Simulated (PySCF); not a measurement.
dichlorodifluoromethane (CCl2F2), singlet, geometry from GFN2-xTB; CCSD/6-31G (PySCF).

The PySCF input:
```python
from pyscf import gto, scf, cc

mol = gto.M(
    atom='''
F    -0.075682   -1.184419   -1.007931
C    -0.027726   -0.338881    0.017943
F    -0.108659   -1.068669    1.127227
Cl   -1.405229    0.774041   -0.063665
Cl    1.512607    0.538375   -0.005824
''',
    basis='6-31g',
    charge=0,
    spin=0,
    verbose=4,
)

mf = scf.RHF(mol)
mf.kernel()

mycc = cc.CCSD(mf)
mycc.conv_tol = 1e-9
mycc.kernel()
print('E(CCSD) = %.10f' % mycc.e_tot)
mf.analyze()
```

The log (banner, timings and long lists left out):

```
PySCF version 2.14.0

[INPUT] verbose = 4
[INPUT] num. atoms = 5
[INPUT] num. electrons = 58
[INPUT] charge = 0
[INPUT] spin (= nelec alpha-beta = 2S) = 0
[INPUT] symmetry False subgroup None
[INPUT] Mole.unit = angstrom
[INPUT] Symbol           X                Y                Z      unit          X                Y                Z       unit  Magmom
[INPUT]  1 F     -0.075682000000  -1.184419000000  -1.007931000000 AA   -0.143018252559  -2.238227526731  -1.904713542459 Bohr   0.0
[INPUT]  2 C     -0.027726000000  -0.338881000000   0.017943000000 AA   -0.052394546530  -0.640392278819   0.033907355853 Bohr   0.0
[INPUT]  3 F     -0.108659000000  -1.068669000000   1.127227000000 AA   -0.205335750969  -2.019491727813   2.130150310215 Bohr   0.0
[INPUT]  4 Cl    -1.405229000000   0.774041000000  -0.063665000000 AA   -2.655497952296   1.462725499184  -0.120309413720 Bohr   0.0
[INPUT]  5 Cl     1.512607000000   0.538375000000  -0.005824000000 AA    2.858412964100   1.017381302313  -0.011005764949 Bohr   0.0

nuclear repulsion = 303.208338907917
number of shells = 29
number of NR pGTOs = 158
number of NR cGTOs = 53
basis = 6-31g
ecp = {}

******** <class 'pyscf.scf.hf.RHF'> ********
method = RHF
initial guess = minao
damping factor = 0
level_shift factor = 0
DIIS = <class 'pyscf.scf.diis.CDIIS'>
diis_start_cycle = 1
diis_space = 8
diis_damp = 0
SCF conv_tol = 1e-09
SCF conv_tol_grad = None
SCF max_cycles = 50
direct_scf = True
direct_scf_tol = 1e-13
Set gradient conv threshold to 3.16228e-05
Initial guess from minao.
init E= -1156.42541187413
  HOMO = -0.404290966611734  LUMO = 0.0834008072508121  gap/eV = 13.27077
cycle= 1 E= -1155.29760947553  delta_E= 1.13  |g|= 0.897  |ddm|= 2.32
  HOMO = -0.505611410515129  LUMO = -0.0327527635903149  gap/eV = 12.86714
cycle= 2 E= -1155.46003499066  delta_E= -0.162  |g|= 0.615  |ddm|= 1.63
  HOMO = -0.494923453453522  LUMO = 0.088582978570094  gap/eV = 15.87802
cycle= 3 E= -1155.54276704476  delta_E= -0.0827  |g|= 0.044  |ddm|= 0.573
  HOMO = -0.488819016209499  LUMO = 0.109371221454741  gap/eV = 16.27759
cycle= 4 E= -1155.54369182876  delta_E= -0.000925  |g|= 0.016  |ddm|= 0.128
  HOMO = -0.489095184471705  LUMO = 0.108948456467484  gap/eV = 16.27360
cycle= 5 E= -1155.54380009058  delta_E= -0.000108  |g|= 0.00417  |ddm|= 0.0407
  HOMO = -0.490081465155479  LUMO = 0.108342996110617  gap/eV = 16.28396
cycle= 6 E= -1155.54380758903  delta_E= -7.5e-06  |g|= 0.000792  |ddm|= 0.00938
  HOMO = -0.489794100678576  LUMO = 0.10861643246217  gap/eV = 16.28358
cycle= 7 E= -1155.54380789467  delta_E= -3.06e-07  |g|= 0.000148  |ddm|= 0.00176
  HOMO = -0.489801166289779  LUMO = 0.108644326183201  gap/eV = 16.28453
cycle= 8 E= -1155.54380790789  delta_E= -1.32e-08  |g|= 4.13e-05  |ddm|= 0.000381
  HOMO = -0.489797946547555  LUMO = 0.108638019167028  gap/eV = 16.28427
cycle= 9 E= -1155.54380790899  delta_E= -1.1e-09  |g|= 6.91e-06  |ddm|= 0.000116
  HOMO = -0.489797574702705  LUMO = 0.108638268253133  gap/eV = 16.28427
cycle= 10 E= -1155.54380790903  delta_E= -3.82e-11  |g|= 8.46e-07  |ddm|= 2.29e-05
  HOMO = -0.489797547857742  LUMO = 0.108638204320292  gap/eV = 16.28427
Extra cycle  E= -1155.54380790903  delta_E= 5e-12  |g|= 3.27e-07  |ddm|= 1.68e-06
converged SCF energy = -1155.54380790903

******** <class 'pyscf.cc.ccsd.CCSD'> ********
CC2 = 0
CCSD nocc = 29, nmo = 53
max_cycle = 50
direct = 0
conv_tol = 1e-09
conv_tol_normt = 1e-05
diis_space = 6
diis_start_cycle = 0
diis_start_energy_diff = 1e+09
Init t2, MP2 energy = -1155.9735091145  E_corr(MP2) -0.429701205472908
Init E_corr(CCSD) = -0.42970120547296
cycle = 1  E_corr(CCSD) = -0.426537192851337  dE = 0.00316401262  norm(t1,t2) = 0.0618153
cycle = 2  E_corr(CCSD) = -0.43945511663293  dE = -0.0129179238  norm(t1,t2) = 0.0184633
cycle = 3  E_corr(CCSD) = -0.439913566819156  dE = -0.000458450186  norm(t1,t2) = 0.00879715
cycle = 4  E_corr(CCSD) = -0.441940610431789  dE = -0.00202704361  norm(t1,t2) = 0.00336537
cycle = 5  E_corr(CCSD) = -0.441959911569909  dE = -1.93011381e-05  norm(t1,t2) = 0.000661903
cycle = 6  E_corr(CCSD) = -0.441903211594838  dE = 5.66999751e-05  norm(t1,t2) = 0.000240738
cycle = 7  E_corr(CCSD) = -0.441895267027662  dE = 7.94456718e-06  norm(t1,t2) = 6.45223e-05
cycle = 8  E_corr(CCSD) = -0.441896539952452  dE = -1.27292479e-06  norm(t1,t2) = 2.03258e-05
cycle = 9  E_corr(CCSD) = -0.441896400182565  dE = 1.39769887e-07  norm(t1,t2) = 7.35176e-06
cycle = 10  E_corr(CCSD) = -0.441896504722256  dE = -1.04539691e-07  norm(t1,t2) = 2.63044e-06
cycle = 11  E_corr(CCSD) = -0.441896434818182  dE = 6.99040748e-08  norm(t1,t2) = 7.44218e-07
cycle = 12  E_corr(CCSD) = -0.44189640119151  dE = 3.3626672e-08  norm(t1,t2) = 3.14887e-07
cycle = 13  E_corr(CCSD) = -0.44189638521678  dE = 1.59747294e-08  norm(t1,t2) = 1.12055e-07
cycle = 14  E_corr(CCSD) = -0.441896383809839  dE = 1.40694156e-09  norm(t1,t2) = 3.59686e-08
cycle = 15  E_corr(CCSD) = -0.441896383312583  dE = 4.97255681e-10  norm(t1,t2) = 1.83207e-08
CCSD converged
E(CCSD) = -1155.985704292339  E_corr = -0.441896383312583
E(CCSD) = -1155.9857042923
**** SCF Summaries ****
Total Energy =                       -1155.543807909026327
Nuclear Repulsion Energy =             303.208338907916755
One-electron Energy =                -2201.913532490767921
Two-electron Energy =                  743.161385673824725
Two-electron Coulomb Energy =          823.609294864672961
DFT Exchange-Correlation Energy =      -80.447909190848236
HOMO-LUMO gap [eV] =                    16.284266260685534
**** MO energy ****
MO #1   energy= -104.875834265843  occ= 2
MO #2   energy= -104.875818376496  occ= 2
MO #3   energy= -26.3821281077468  occ= 2
MO #4   energy= -26.3821131539094  occ= 2
MO #5   energy= -11.5796269587722  occ= 2
MO #6   energy= -10.6189199889673  occ= 2
MO #7   energy= -10.6188968133311  occ= 2
MO #8   energy= -8.08735884146648  occ= 2
MO #9   energy= -8.08735426773202  occ= 2
MO #10  energy= -8.08244419855046  occ= 2
MO #11  energy= -8.08243802768619  occ= 2
MO #12  energy= -8.08243689365484  occ= 2
MO #13  energy= -8.08243159723795  occ= 2
MO #14  energy= -1.76288676057695  occ= 2
MO #15  energy= -1.6817939708947   occ= 2
MO #16  energy= -1.23839489782701  occ= 2
MO #17  energy= -1.16211111629167  occ= 2
MO #18  energy= -0.948168964100243 occ= 2
MO #19  energy= -0.831151347743773 occ= 2
MO #20  energy= -0.811539965281985 occ= 2
MO #21  energy= -0.811119568867549 occ= 2
MO #22  energy= -0.728229083570127 occ= 2
MO #23  energy= -0.689054259081057 occ= 2
MO #24  energy= -0.662960830417303 occ= 2
MO #25  energy= -0.569025433676981 occ= 2
MO #26  energy= -0.536430490668455 occ= 2
MO #27  energy= -0.527614279316006 occ= 2
MO #28  energy= -0.507300270204659 occ= 2
MO #29  energy= -0.489797547857742 occ= 2
MO #30  energy= 0.108638204320292  occ= 0
MO #31  energy= 0.176192318164616  occ= 0
MO #32  energy= 0.282116059981191  occ= 0
MO #33  energy= 0.342616609743346  occ= 0
MO #34  energy= 0.471599908598358  occ= 0
MO #35  energy= 0.558382897977935  occ= 0
MO #36  energy= 0.577774344101026  occ= 0
MO #37  energy= 0.592337044660752  occ= 0
 ** Mulliken pop on meta-lowdin orthogonal AOs  **
 ** Mulliken pop  **
 ** Mulliken atomic charges  **
charge of    0F =     -0.25921
charge of    1C =      0.54712
charge of    2F =     -0.25921
charge of    3Cl =     -0.01435
charge of    4Cl =     -0.01435
Dipole moment(X, Y, Z, Debye):  0.06986,  0.85382, -0.04521
```
